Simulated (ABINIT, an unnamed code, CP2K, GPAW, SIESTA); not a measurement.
**Code comparison for BeTe (F-43m, 2 atoms in the cell)**

Band-structure calculation.

```xyz
2
Lattice="0.0000 2.8150 2.8150 2.8150 0.0000 2.8150 2.8150 2.8150 0.0000" Properties=species:S:1:pos:R:3 pbc="T T T"
Be     0.0000     0.0000     0.0000
Te     1.4075     1.4075     1.4075
```

Shared settings, as the unnamed code writes them: kpoints.mp_grid.grid = 5 5 5; scf.occupations.method = fermi_dirac; scf.occupations.width = 0.01 eV. Potentials and cutoffs stand in the table.

```tsv
code	model	gap along the path (eV)	smallest direct gap (eV)	cutoff
ABINIT	PBE, norm-conserving pseudopotentials (PseudoDojo nc-sr-05 PBE standard)	1.98	3.63	44 Ha
GPAW	PBE, GPAW PAW datasets PBE (gpaw-data 1.0.1)	1.98	3.62	800 eV
SIESTA	GGA PBE, numerical atomic orbitals DZP, PseudoDojo PBE standard norm-conserving potentials (rewritten from UPF to PSML)	2.08	3.67	grid 300 Ry
unnamed code	PBE, default PAW files	1.98	3.62	default
CP2K	PBE, GPW, DZVP-MOLOPT-SR-GTH basis, GTH-PBE potentials (GTH_POTENTIALS)	2.55	3.84	grid 600 Ry
```

On the unnamed code's run: spin-orbit coupling is off.

The spread over the programs that give each value: gap along the path within 0.57 eV; smallest direct gap within 0.22 eV.

SIESTA and CP2K use small atom-centred bases, whose incompleteness enters pressures, forces and empty levels differently from a plane-wave cutoff.

In the gap along the path, CP2K stands apart from the plane-wave programs.

The starting cell has typed, rounded lattice constants, without a prior relaxation at this level.

Left out of this page: Quantum ESPRESSO, Elk and FLEUR (not drawn, or without a comparable value).

Keys are those of the unnamed code.
